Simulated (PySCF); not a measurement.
Gas-phase reaction: GaCl + Cl2 + 2 GaH3 ⇌ 3 GaH2Cl

Computed with PySCF and rigid-rotor harmonic-oscillator thermochemistry at 1 bar. † marks an energy on the PBE0/def2-TZVP geometry and frequencies. MP2 and CCSD(T) freeze the core. All species are closed-shell singlets. Ga: all electrons, no relativistic terms. GaH3, GaH2Cl: computed as isolated molecules; such fragments, hydroxides, amides, oligomers or adducts are transient or little studied in the gas. MP2 isn't extrapolated to the basis-set limit; its ΔH°(298 K) is -482.0 kJ in def2-SVP and -459.4 kJ in def2-TZVPP. CCSD(T) isn't extrapolated to the basis-set limit; its ΔH°(298 K) is -449.4 kJ in def2-SVP and -433.6 kJ in def2-TZVPP. The harmonic model lacks anharmonicity and excited electronic states, which grow with temperature; levels with a mode under 35 cm⁻¹ are left out.

| level | ΔE electronic, kJ | ΔH°(298 K), kJ | ΔS°(298 K), J/K | ΔG°(1800 K), kJ |
|---|---|---|---|---|
| BLYP/def2-TZVP† | -363 | -358 | -106 | -177 |
| CCSD(T)/def2-SVP† | -455 | -449 | -106 | -268 |
| CCSD(T)/def2-TZVPP† | -439 | -434 | -106 | -252 |
| MP2/def2-SVP† | -488 | -482 | -106 | -301 |
| MP2/def2-TZVPP† | -465 | -459 | -106 | -278 |
| LDA/def2-TZVP† | -430 | -425 | -106 | -244 |
| ωB97M-V/def2-TZVP† | -418 | -413 | -106 | -232 |
ΔH° is lowest at MP2/def2-SVP† and highest at BLYP/def2-TZVP†. No reference value is set beside these.
